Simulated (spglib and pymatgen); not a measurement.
Space group Pm-3 (No. 200); a = b = c = 5.2007 Å, α = β = γ = 90.00°

| atom | site | symmetry | x | y | z |
|---|---|---|---|---|---|
| Nb | 6f | mm2.. | 0.0000 | 0.5000 | 0.2483 |
| Pd | 1b | m-3. | 0.5000 | 0.5000 | 0.5000 |
| Pt | 1a | m-3. | 0.0000 | 0.0000 | 0.0000 |

In a 2×2×2 supercell of the conventional cell, repeated periodically, the Pd atom at (0.5000, 0.5000, 0.5000) of the first cell is replaced by Sc; no atom relaxes.

**Question.** Which space group has the crystal after this change?

**Answer.** Cubic, point group m-3 (order 24, from 24), Pearson symbol cP64. Geometry alone; nothing is said of energy. Sites in one of the equivalent settings:

Space group Pm-3 (No. 200); a = b = c = 10.4013 Å, α = β = γ = 90.00°

| atom | site | symmetry | x | y | z |
|---|---|---|---|---|---|
| Nb | 12j | m.. | 0.0000 | 0.1258 | 0.2500 |
| Nb | 12j | m.. | 0.0000 | 0.3742 | 0.2500 |
| Nb | 12k | m.. | 0.1258 | 0.2500 | 0.5000 |
| Nb | 12k | m.. | 0.2500 | 0.5000 | 0.3742 |
| Sc | 1a | m-3. | 0.0000 | 0.0000 | 0.0000 |
| Pd | 3d | mmm.. | 0.0000 | 0.0000 | 0.5000 |
| Pd | 3c | mmm.. | 0.0000 | 0.5000 | 0.5000 |
| Pd | 1b | m-3. | 0.5000 | 0.5000 | 0.5000 |
| Pt | 8i | .3. | 0.2500 | 0.2500 | 0.2500 |

Structure: Materials Project mp-1220391, relaxed with DFT. Worked out with spglib and pymatgen to 0.01 Å.
